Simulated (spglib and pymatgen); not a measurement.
## La4MgRu structure problem

The cell below is in an arbitrary setting: basis, origin, orientation and order of atoms are not standard.

```cif
data_La16Mg4Ru4
_chemical_formula_sum 'La16 Mg4 Ru4'
_space_group_name_H-M_alt 'P 1'
_space_group_IT_number 1
_cell_length_a 17.54152
_cell_length_b 10.12760
_cell_length_c 17.54152
_cell_angle_alpha 30.000
_cell_angle_beta 33.557
_cell_angle_gamma 30.000
loop_
_space_group_symop_operation_xyz
  'x, y, z'
loop_
_atom_site_label
_atom_site_type_symbol
_atom_site_fract_x
_atom_site_fract_y
_atom_site_fract_z
_atom_site_occupancy
La1 La 0.21130 0.51594 0.78714 1
La2 La 0.95733 0.38871 0.54111 1
La3 La 0.83010 0.13474 0.16834 1
La4 La 0.58407 0.38871 0.91437 1
La5 La 0.21130 0.75354 0.16834 1
La6 La 0.95733 0.76197 0.54111 1
La7 La 0.80183 0.54421 0.38403 1
La8 La 0.42699 0.54421 0.75887 1
La9 La 0.21130 0.13474 0.78714 1
La10 La 0.83010 0.89714 0.78714 1
La11 La 0.58407 0.76197 0.91437 1
La12 La 0.42699 0.29389 0.38403 1
La13 La 0.42699 0.91905 0.38403 1
La14 La 0.58407 0.13523 0.54111 1
La15 La 0.83010 0.51594 0.16834 1
La16 La 0.95733 0.01545 0.91437 1
Mg1 Mg 0.50350 0.84254 0.15014 1
Mg2 Mg 0.19310 0.84254 0.46054 1
Mg3 Mg 0.19310 0.46334 0.15014 1
Mg4 Mg 0.19310 0.15294 0.15014 1
Ru1 Ru 0.63440 0.25684 0.59144 1
Ru2 Ru 0.63440 0.71164 0.59144 1
Ru3 Ru 0.17960 0.16644 0.59144 1
Ru4 Ru 0.63440 0.16644 0.13664 1
```

Task: Reduce this cell to its standard setting and name the space group.

Result: Cubic, point group -43m, Pearson symbol cF96; the primitive cell holds 24 atoms. Sites, in one of the equivalent choices of origin:

Space group F-43m (No. 216); a = b = c = 14.323 Å, α = β = γ = 90.00°

```tsv
atom	site	symmetry	x	y	z
La	24g	2.mm	0.2500	0.2500	0.5594
La	16e	.3m	0.3437	0.3437	0.3437
La	24f	2.mm	0.0000	0.0000	0.1866
Mg	16e	.3m	0.5776	0.5776	0.5776
Ru	16e	.3m	0.1363	0.1363	0.1363
```

Coordinates from mp-605878 of the Materials Project (computed, not measured). Analysis: spglib and pymatgen, 0.01 Å.
